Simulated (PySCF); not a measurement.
Gas-phase reaction: 2 SnH2 + 3 Cl2 ⇌ 2 SnHCl3 + 2 H

Energies from PySCF, thermal terms from the rigid-rotor harmonic-oscillator model, ideal gas at 1 bar. † marks an energy on the PBE0/def2-TZVP geometry and frequencies; other levels use their own. MP2 and CCSD(T) freeze the core. Open shells (unrestricted): H (multiplicity 2); the rest are closed-shell singlets. Sn: scalar-relativistic def2 core potential, no spin-orbit coupling. SnH2, SnHCl3: computed as isolated molecules; such fragments, hydroxides, amides, oligomers or adducts are transient or little studied in the gas. MP2 isn't extrapolated to the basis-set limit. CCSD(T) isn't extrapolated to the basis-set limit.

| level | ΔH°(298 K), kJ |
|---|---|
| BLYP/def2-TZVP† | -586 |
| CCSD(T)/def2-SVP† | ? |
| HF/def2-TZVP† | ? |
| M06-2X/def2-TZVP† | -787 |
| MP2/def2-TZVPP† | ? |
| PBE/def2-SVP | -714 |
| PBE/def2-TZVP† | -666 |
| LDA/def2-TZVP† | ? |
| ωB97M-V/def2-TZVP† | -721 |

### Question
Fill in the missing entries.

### Answer

- CCSD(T)/def2-SVP†, ΔH°(298 K), kJ: -764
- HF/def2-TZVP†, ΔH°(298 K), kJ: -860
- MP2/def2-TZVPP†, ΔH°(298 K), kJ: -810
- LDA/def2-TZVP†, ΔH°(298 K), kJ: -690
